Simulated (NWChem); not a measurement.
```json
[
 {"": "A", "SMILES": "[SiH3][Sn][NH2]", "formula": "SnSiNH5, singlet", "geometry optimised at": "PBE-D3(BJ)/def2-SVP"},
 {"": "B", "SMILES": "CN[Si@H](O)F", "formula": "CH6FNOSi", "geometry optimised at": "PBE0/def2-SVP"},
 {"": "C", "SMILES": "FC([SiH3])[SiH3]", "formula": "CH7FSi2", "geometry optimised at": "PBE0/def2-SVP"},
 {"": "D", "SMILES": "FC1CC1", "formula": "C3H5F", "geometry optimised at": "PBE-D3(BJ)/def2-SVP"}
]
```

**Question.** Rank by dipole moment, lowest first, as NWChem gives it at PBE/def2-SVP; def2 core potentials past Kr. Flexible species stand in one conformer each, which need not be the lowest.

**Answer.** B (0.89 D), C (1.18 D), D (1.47 D), A (1.98 D)
